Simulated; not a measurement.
# KScS2: valence-band photoemission, part 2 of 4

Wanted: projected DOS of KScS2, weighted into photoemission and X-ray emission spectra, at several levels of theory.

DFT, PBE, plane-wave PAW, default files, scalar-relativistic (the session's first sound run).

So far: Set-up; The base run.

## Step 2: The base run (continued)

Share of each shell in the spectrum's area (%), by photon energy:

| shell | 21.2 eV | 100 eV | 1486.7 eV | 9251.7 eV |
| --- | --- | --- | --- | --- |
| Sc 4s | 0.2 | 0.4 | 1.1 | 3.1 |
| Sc 3d | 15.9 | 14.5 | 0.6 | 0.0 |
| K 3p | 0.0 | 31.4 | 39.8 | 12.9 |
| S 3s | 0.0 | 15.0 | 38.3 | 78.3 |
| S 3p | 83.9 | 38.5 | 19.9 | 5.0 |

Cross sections used, in Mb an electron:

| shell | 21.2 eV | 100 eV | 1486.7 eV | 9251.7 eV |
| --- | --- | --- | --- | --- |
| Sc 4s | 0.085 | 0.021 | 2.0e-4 | 2.8e-6 |
| Sc 3d | 3.1 | 0.33 | 5.7e-5 | 2.4e-8 |
| K 3p | - | 0.20 | 8.2e-4 | 2.1e-6 |
| S 3s | - | 0.12 | 9.8e-4 | 1.0e-5 |
| S 3p | 1.1 | 0.13 | 2.5e-4 | 5.0e-7 |

At this level the gap is 1.75 eV on the path.

## Step 3: With LDA

This step: DFT, LDA, plane-wave PAW, default files, scalar-relativistic.

The run is repeated with LDA on the same cell, to see how much the levels hang on the functional.

input.yaml reads:

```yaml
crystal:
  lattice:
    - [1.9053, 1.1000254679, 7.2396666667]
    - [-1.9053, 1.1000254679, 7.2396666667]
    - [0.0, -2.2000509358, 7.2396666667]
  atoms:
    - { symbol: Sc, position: [0.5, 0.5, 0.5] }
    - { symbol: K, position: [0.0, 0.0, 0.0] }
    - { symbol: S, position: [0.76887, 0.76887, 0.76887] }
    - { symbol: S, position: [0.23113, 0.23113, 0.23113] }
kpoints:
  mp_grid: { grid: [8, 8, 8] }
  band_path:
    path:
      - [[0.0, 0.0, 0.0], [0.5, 0.5, 0.5], [0.817942, 0.182058, 0.5]]
      - [[0.5, -0.182058, 0.182058], [0.5, 0.0, 0.0], [0.0, 0.0, 0.0], [0.341029, -0.341029, 0.0]]
      - [[0.658971, 0.0, 0.341029], [0.5, 0.0, 0.5], [0.0, 0.0, 0.0]]
    npoints: 12
scf:
  occupations: { method: fermi_dirac, width: 0.02 }
  n_extra_bands: 12
hamiltonian:
  xc: lda
  pseudopotentials: { kind: paw }
output:
  forces: true
  stress: true
  dos:
    projected: true
    de: 0.05
    e_range: [-28, 12]
    nscf_kmesh: { grid: [14, 14, 14] }
  fatbands: true
```

The run is started by

```sh
$ dft run input.yaml --threads 2 --pin off --max-ram 4096MiB --backend cpu --events-out ev --progress --plain --runs-dir out
```

Numbers of over 12 decimals in the logs are rounded to 6 here.

The program printed:

```text
[...]
Crystal: 4 atoms, lattice volume = 91.041 Å³
Basis set: ecut = 420 eV, 1777 PW (Γ), FFT grids on a1−a3, a2−a3, a3
Bands: 28, of which v1, the nominal top of the filled ones, is band 16 counted from 1 (15 counted from 0)
Symmetry: 12 space group operations
[...]
k-points: 65 of 512
[...]
SCF iter   1: F=—  HF=-5331.726976 eV  |F-HF|=—  |Δ(HF+E_count)|=         —  Δρ=6.49e-3  dr2=4.58e-2  ethr=1.77e-3  ⟨swp⟩=5.9  Hψ=9137  notcnv=0  defer=28
[...]
SCF iter   7: F=-5331.714674 eV  HF=-5331.714674 eV  |F-HF|=2.00e-9  |Δ(HF+E_count)|=   1.52e-8  Δρ=2.45e-6  dr2=4.18e-9  ethr=3.13e-10  ⟨swp⟩=8.6  Hψ=8059  notcnv=0
SCF 1 converged in 7 iterations: F = -5331.714674 eV  dr2 = 4.18e-9
[...]
NSCF: frozen V_eff on 87 k-points
[...]
SCF converged after 7 iterations
Free energy (F): -5331.714674 eV
[...]
Internal energy: -5331.714674 eV  (E = F + TS)
E sigma→0 (E₀):  -5331.714674 eV
Fermi energy:    6.710269 eV
[...]
--- Forces (eV/Å), atoms counted from 1 ---
  atom   1  Sc     0.00000000     0.00000000     0.00000000
  atom   2  K     -0.00000000     0.00000000    -0.00000000
  atom   3  S      0.00000000    -0.00000000     0.16189762
  atom   4  S      0.00000000     0.00000000    -0.16189762
  max |Σ_I F_I| component: 5.55e-17 eV/Å
--- Stress (GPa, compression-positive) ---
       -3.416327       0.000000       0.000000
        0.000000      -3.416327       0.000000
        0.000000       0.000000      -3.642133
  P = ⅓ Tr σ = -3.4916 GPa (-34.916 kbar)
--- Band table (eV; the first three rows and the last of 65) ---
  k-point 0: bands = [... 12 lower, 4.1344, 5.4818, 5.9251, 5.9251, 8.2437, 8.2437, 8.4238, 9.5863, ... 8 higher]
  k-point 1: bands = [... 12 lower, 4.1735, 5.1458, 5.5440, 5.6657, 8.2282, 8.5201, 8.6316, 9.8289, ... 8 higher]
  k-point 2: bands = [... 12 lower, 3.9706, 4.2613, 5.2104, 5.3634, 8.0427, 8.9342, 9.0709, 9.7632, ... 8 higher]
  k-point 64: bands = [... 12 lower, 4.1749, 4.4954, 5.8165, 5.8165, 8.2643, 8.2643, 8.7392, 10.1559, ... 8 higher]
```

The job ended after 16 s (2 threads of Arm Neoverse V2, shared host; peak memory 0.57 GiB; 31 s of CPU time).

This step gave:

| Quantity | Value |
| --- | --- |
| free energy | -5331.7147 eV |
| Fermi energy | 6.710 eV |
| pressure | -3.492 GPa |
| gap on the k-mesh | 1.568 eV |
| share of occupied states in no projected shell | 0.0072 of the occupied states in the window |
| gap on the path | 1.568 eV |
| least direct gap on the path | 2.319 eV |

The electronic bands at the labelled points (eV, zero at the valence-band maximum; v1 is the highest filled band, c1 the lowest empty one):

| point | v4 | v3 | v2 | v1 | c1 | c2 | c3 | c4 |
| --- | --- | --- | --- | --- | --- | --- | --- | --- |
| Γ | -1.79 | -0.44 | 0.00 | 0.00 | 2.32 | 2.32 | 2.50 | 3.66 |
| halfway | -1.77 | -0.92 | -0.05 | -0.05 | 2.33 | 2.33 | 2.70 | 3.95 |
| T | -1.75 | -1.43 | -0.11 | -0.11 | 2.34 | 2.34 | 2.81 | 4.23 |
| halfway | -1.77 | -1.71 | -1.04 | -0.68 | 2.45 | 2.50 | 3.35 | 3.86 |
| H2 | -2.69 | -1.74 | -1.53 | -1.51 | 2.57 | 3.12 | 3.21 | 4.38 |
| jump to H0 | -2.69 | -1.74 | -1.53 | -1.51 | 2.57 | 3.12 | 3.21 | 4.38 |
| halfway | -2.05 | -1.77 | -1.48 | -1.47 | 2.40 | 3.21 | 3.25 | 4.18 |
| L | -1.66 | -1.57 | -1.55 | -1.16 | 1.89 | 3.29 | 3.36 | 4.41 |
| halfway | -1.96 | -1.66 | -0.71 | -0.56 | 2.12 | 3.01 | 3.15 | 3.84 |
| Γ | -1.79 | -0.44 | 0.00 | 0.00 | 2.32 | 2.32 | 2.50 | 3.66 |
| halfway | -2.19 | -1.75 | -1.16 | -0.68 | 2.52 | 2.78 | 3.33 | 3.85 |
| S0 | -2.73 | -1.74 | -1.54 | -1.51 | 2.58 | 3.16 | 3.19 | 4.33 |
| jump to S2 | -2.73 | -1.74 | -1.54 | -1.51 | 2.58 | 3.16 | 3.19 | 4.33 |
| halfway | -2.02 | -1.71 | -1.49 | -1.28 | 2.06 | 3.24 | 3.25 | 4.37 |
| F | -1.81 | -1.64 | -1.13 | -1.07 | 1.57 | 3.28 | 3.36 | 4.51 |
| halfway | -1.90 | -1.64 | -0.76 | -0.70 | 2.13 | 3.00 | 3.06 | 4.20 |
| Γ | -1.79 | -0.44 | 0.00 | 0.00 | 2.32 | 2.32 | 2.50 | 3.66 |

Of the projections kept (Sc s, Sc d, K s, K p, S s, S p, not projected), the largest for each band there; the rest of the weight can lie on other orbitals:

| point | v4 | v3 | v2 | v1 | c1 | c2 | c3 | c4 |
| --- | --- | --- | --- | --- | --- | --- | --- | --- |
| Γ | S p 0.65 | S p 0.97 | S p 0.99 | S p 0.99 | Sc d 0.96 | Sc d 0.96 | Sc d 0.66 | K s 0.42 |
| T | S p 0.65 | S p 0.72 | S p 0.98 | S p 0.98 | Sc d 0.97 | Sc d 0.97 | Sc d 0.75 | not projected 0.73 |
| H2 | S p 0.82 | S p 0.95 | S p 0.81 | S p 0.82 | Sc d 0.90 | Sc d 0.82 | Sc d 0.87 | Sc d 0.64 |
| H0 | S p 0.82 | S p 0.95 | S p 0.81 | S p 0.82 | Sc d 0.90 | Sc d 0.82 | Sc d 0.87 | Sc d 0.64 |
| L | S p 0.74 | S p 0.69 | S p 0.94 | S p 0.97 | Sc d 0.82 | Sc d 1.00 | Sc d 0.90 | not projected 0.93 |
| Γ | S p 0.65 | S p 0.97 | S p 0.99 | S p 0.99 | Sc d 0.96 | Sc d 0.96 | Sc d 0.66 | K s 0.42 |

The DOS has structure finer than the step of the table below, so its rows give means over 1 eV, whole bins alone (the curve runs from -14.6 to 7.31 eV). Peaks (eV: height): total -12.7: 20.1, -10.9: 11.8, -1.7: 11.8, 3.3: 14.4; S 3p -2.8: 6.75, -1.7: 8.83, -1.2: 4.21, 4.3: 1.53; K 3p -13.0: 9.62, -12.7: 19.7; S 3s -10.9: 9.95; Sc 3d -1.7: 2.74, 2.3: 3.66, 3.3: 13.0, 4.3: 4.50.

* holds the states left over by the projection beside any projected weight of its own, shared among the starred shells. DOS against E, zero at the valence-band maximum; means over each step; 7 of 9 lines; values in states/eV/cell:

| E (eV) | total | S 3p | K 3p | S 3s | Sc 3d | Sc 4s | K 4p* |
| --- | --- | --- | --- | --- | --- | --- | --- |
| -14 | 0 | 0 | 0 | 0 | 0 | 0 | 0 |
| -13 | 5.97 | 0.0489 | 5.63 | 0.201 | 0.0128 | 0.0398 | 0 |
| -12 | 0.294 | 0.00311 | 0.0579 | 0.154 | 0.00113 | 0.0551 | 8.8e-5 |
| -11 | 3.74 | 0.0182 | 0.0799 | 3.02 | 0.192 | 0.156 | 0.164 |
| -10 | 0 | 0 | 0 | 0 | 0 | 0 | 0 |
| -9 | 0 | 0 | 0 | 0 | 0 | 0 | 0 |
| -8 | 0 | 0 | 0 | 0 | 0 | 0 | 0 |
| -7 | 0 | 0 | 0 | 0 | 0 | 0 | 0 |
| -6 | 0 | 0 | 0 | 0 | 0 | 0 | 0 |
| -5 | 0 | 0 | 0 | 0 | 0 | 0 | 0 |
| -4 | 0.230 | 0.163 | 0 | 0.00251 | 0.0306 | 0.0278 | 0.00139 |
| -3 | 3.50 | 2.73 | 0 | 0.0619 | 0.374 | 0.184 | 0.0376 |
| -2 | 4.35 | 3.35 | 0 | 0.0192 | 0.823 | 0.0341 | 0.0451 |
| -1 | 3.52 | 3.12 | 0 | 0.0220 | 0.246 | 0.0122 | 0.0458 |
| 0 | 0.399 | 0.372 | 0 | 9.7e-4 | 0.0163 | 9.2e-4 | 0.00354 |
| 1 | 0 | 0 | 0 | 0 | 0 | 0 | 0 |
| 2 | 1.93 | 0.152 | 0 | 0.00753 | 1.59 | 0.0275 | 0.0591 |
| 3 | 4.07 | 0.307 | 0 | 0.0176 | 3.53 | 0.0408 | 0.0533 |
| 4 | 3.13 | 0.552 | 0 | 0.155 | 1.81 | 0.00945 | 0.186 |
| 5 | 2.70 | 0.314 | 0 | 0.101 | 0.859 | 0.0140 | 0.544 |
| 6 | 2.37 | 0.113 | 0 | 0.0406 | 0.120 | 0.0760 | 0.850 |

This run's widths, added to any smearing of the DOS itself: Gaussian 0.1 eV, Lorentzian 0.1 eV plus 0.08 an eV of depth. Table of intensity by binding energy, zero at the valence-band maximum; values in % of the maximum within 13 eV:

| binding energy (eV) | 60 eV | 1486.7 eV | 9251.7 eV |
| --- | --- | --- | --- |
| -1.0 | 0.869 | 0.826 | 0.330 |
| -0.5 | 1.36 | 1.18 | 0.412 |
| 0.0 | 3.71 | 3.06 | 0.737 |
| 0.5 | 20.6 | 16.5 | 3.04 |
| 1.0 | 39.7 | 29.3 | 5.68 |
| 1.5 | 66.0 | 36.2 | 7.19 |
| 2.0 | 54.6 | 28.8 | 5.97 |
| 2.5 | 29.5 | 18.1 | 4.74 |
| 3.0 | 40.9 | 29.6 | 10.5 |
| 3.5 | 18.1 | 12.8 | 5.17 |
| 4.0 | 4.38 | 3.61 | 1.60 |
| 4.5 | 1.98 | 2.12 | 1.10 |
| 5.0 | 1.31 | 1.81 | 1.06 |
| 5.5 | 1.04 | 1.79 | 1.14 |
| 6.0 | 0.929 | 1.93 | 1.31 |
| 6.5 | 0.913 | 2.18 | 1.56 |
| 7.0 | 0.970 | 2.58 | 1.93 |
| 7.5 | 1.11 | 3.18 | 2.46 |
| 8.0 | 1.35 | 4.08 | 3.28 |
| 8.5 | 1.78 | 5.52 | 4.62 |
| 9.0 | 2.55 | 8.00 | 7.02 |
| 9.5 | 4.14 | 12.9 | 11.9 |
| 10.0 | 8.10 | 24.7 | 24.3 |
| 10.5 | 19.9 | 58.9 | 61.2 |
| 11.0 | 31.8 | 95.3 | 98.9 |
| 11.5 | 19.9 | 66.3 | 59.3 |
| 12.0 | 13.9 | 56.7 | 32.4 |
| 12.5 | 18.0 | 87.6 | 29.3 |
| 13.0 | 17.9 | 89.6 | 26.8 |
| 13.5 | 9.08 | 44.5 | 14.3 |
| 14.0 | 4.47 | 21.2 | 7.51 |
| 14.5 | 2.61 | 12.0 | 4.62 |

Spectra as before, but with a recipe of its own (widths, and in some runs the light), which changes peak heights and what is resolved: Gaussian 0.1 eV, Lorentzian 0.1 eV plus 0.08 times the binding energy, linear light, analyser at 0°, Fermi edge at 77 K; some photon energies differ too.

Side by side:

| quantity | this run | base run | difference |
| --- | --- | --- | --- |
| gap on the path (eV) | 1.5677 | 1.7452 | -0.177 |
| least direct gap on the path (eV) | 2.3186 | 2.4673 | -0.149 |
| gap on the k-mesh (eV) | 1.5677 | 1.7452 | -0.178 |

One result that differs is the gap on the k-mesh, 1.57 eV against 1.75 eV.

At this level the gap is 1.57 eV on the path.

## Step 4: A hybrid functional

This step: DFT, HSE06, plane-wave PAW, default files, scalar-relativistic.

Exact exchange corrects much of the semilocal gap error, at a far higher cost.

input.yaml, the sections that differ from step 3:

```yaml
kpoints:
  mp_grid: { grid: [6, 6, 6] }
hamiltonian:
  xc: hse06
  pseudopotentials: { kind: paw }
output:
  forces: true
  dos:
    projected: true
    de: 0.05
    e_range: [-28, 12]
    method: { smearing: { sigma: 0.15, scheme: gaussian } }
# crystal, scf: as in step 3
```

The program printed:

```text
[...]
Crystal: 4 atoms, lattice volume = 91.041 Å³
Basis set: ecut = 420 eV, 1777 PW (Γ), FFT grids on a1−a3, a2−a3, a3, exchange–correlation on 54×54×108 points (8 copies of the dense FFT grid, shifted against one another)
Bands: 28, of which v1, the nominal top of the filled ones, is band 16 counted from 1 (15 counted from 0)
Symmetry: 12 space group operations
[...]
k-points: 32 of 216
[...]
SCF iter   1: F=—  HF=-5484.793375 eV  |F-HF|=—  |Δ(HF+E_count)|=         —  Δρ=1.02e-3  dr2=1.37e-3  ethr=1.77e-3  ⟨swp⟩=12.8  Hψ=4896  notcnv=0
[...]
SCF iter   3: F=-5484.793566 eV  HF=-5484.793576 eV  |F-HF|=9.98e-6  |Δ(HF+E_count)|=   8.71e-5  Δρ=2.28e-4  dr2=8.55e-5  ethr=1.91e-6  ⟨swp⟩=3.2  Hψ=1704  notcnv=0  defer=6
SCF 1 stopped early in 3 iterations: F = -5484.793566 eV  dr2 = 8.55e-5
[...]
Exchange kernel: α = 0.2500, screened, ω = 0.2079 Å⁻¹, Wigner–Seitz truncation, v(0) = 1046.6296 eV·Å³, q-mesh 6×6×6, nearest image of the exchange supercell L = 22.86 Å, pair-density grid 24×24×50, without the augmentation charges, whose exchange is taken in its separable form by FFT convolution over the k-point mesh (the finest that the files' search goes to), smooth part of the exact exchange by density-matrix convolution
Frozen-core exchange: fock
SCF iter   1: F=—  HF=-5487.507017 eV  |F-HF|=—  |Δ(HF+E_count)|=         —  Δρ=1.02e-2  dr2=2.06e-1  ethr=2.67e-6  ⟨swp⟩=10.3  Hψ=5139  notcnv=0
[...]
SCF iter   7: F=-5487.459342 eV  HF=-5487.459343 eV  |F-HF|=3.14e-7  |Δ(HF+E_count)|=   3.28e-6  Δρ=1.54e-5  dr2=2.17e-6  ethr=4.00e-8  ⟨swp⟩=3.0  Hψ=1552  notcnv=0
SCF 2 stopped early in 7 iterations: F = -5487.459342 eV  dr2 = 2.17e-6
  Residual-converged pass: ⟨swp⟩=4.0  Hψ=2040  notcnv=0  max |occ|·‖R‖ = 6.6e-6 eV (tolerance 6.7e-6 eV)  dr2=2.19e-6  dr2_onsite=4.02e-9  max |Δocc| = 0.0e0
hybrid outer 1: dexx = +1.303e-2 eV, tail = 2.11e-5 eV
[...]
Frozen-core exchange: fock
SCF iter   1: F=—  HF=-5487.459174 eV  |F-HF|=—  |Δ(HF+E_count)|=         —  Δρ=3.91e-5  dr2=9.21e-7  ethr=3.29e-7  ⟨swp⟩=6.3  Hψ=2582  notcnv=0
[...]
SCF iter   4: F=-5487.459174 eV  HF=-5487.459174 eV  |F-HF|=4.91e-11  |Δ(HF+E_count)|=   3.58e-9  Δρ=4.58e-7  dr2=3.11e-10  ethr=3.73e-11  ⟨swp⟩=3.7  Hψ=2011  notcnv=0  defer=8
SCF 3 converged in 4 iterations: F = -5487.459174 eV  dr2 = 3.11e-10
[...]
hybrid outer 2: dexx = +3.737e-7 eV, tail = 9.34e-9 eV, Δε = 1.76e-3 eV (about 3.79e-5 eV left of the loop's levels), ΔF = 2.54e-3 eV/Å (tail 3.83e-4)
hybrid SCF converged: 2 outer / 11 inner (+3 warm-up), last move |dexx| = 3.74e-7 eV, tail = 9.34e-9 eV
Stability not checked: this state was not tested for a lower state beside it, because the functional holds exact exchange (a hybrid, or Hartree-Fock), whose exchange loop this test does not read (fock_operator; see scf.lower_state_search)
Free energy (F): -5487.459174 eV
Frozen-core exchange: fock
[...]
Internal energy: -5487.459174 eV  (E = F + TS)
E sigma→0 (E₀):  -5487.459174 eV
Fermi energy:    6.978011 eV
[...]
--- Forces (eV/Å), atoms counted from 1 ---
  atom   1  Sc    -0.00000000     0.00000000    -0.00000000
  atom   2  K     -0.00000000     0.00000000     0.00000000
  atom   3  S      0.00000000    -0.00000000     0.04176581
  atom   4  S      0.00000000     0.00000000    -0.04176581
  max |Σ_I F_I| component: 6.94e-18 eV/Å
--- Band table (eV; the first three rows and the last of 32) ---
  k-point 0: bands = [... 12 lower, 3.6765, 5.1211, 5.5818, 5.5818, 9.2945, 9.2945, 9.4896, 10.6069, ... 8 higher]
  k-point 1: bands = [... 12 lower, 3.7333, 4.3520, 5.1698, 5.1726, 9.1818, 9.7734, 9.8673, 10.7466, ... 8 higher]
  k-point 2: bands = [... 12 lower, 3.2718, 3.8433, 4.5535, 4.6653, 8.8579, 10.2982, 10.4528, 10.9806, ... 8 higher]
  k-point 31: bands = [... 12 lower, 3.7196, 4.2041, 5.4805, 5.4805, 9.3199, 9.3199, 9.8072, 11.1308, ... 8 higher]
```

Elapsed: 52 s, on 2 threads; peak memory 3.6 GiB; 95 s of CPU time.

This step gave:

```yaml
free_energy: -5487.4592 eV
fermi_energy: 6.978 eV
gap_on_the_k_mesh: 2.791 eV
share_of_occupied_states_in_no_projected_shell: 0.0067 of the occupied states in the window
```

The two runs compared:

| quantity | this run | base run | difference |
| --- | --- | --- | --- |
| gap on the k-mesh (eV) | 2.7914 | 1.7452 | 1.05 |

One result that differs is the gap on the k-mesh, 2.79 eV against 1.75 eV.

(Continued in part 3 of 4.)

[Logs are printed without paths, hosts, clocks, repeated set-up lines and the standing remarks that a program may print on its own settings, such as how far it seeks lower states.]

[Hosts, paths, dates, database ids (printed as entryN), source tags and the programs' standing remarks are cut or masked in the printed files.]

[Maps of the electrostatic potential energy from the program leave out the sawtooth potential of an applied field or a dipole correction, so their vacuum need not be flat; work functions include it.]

[Peak lists hold at most the 14 tallest peaks of each spectrum; further lines can be left out.]
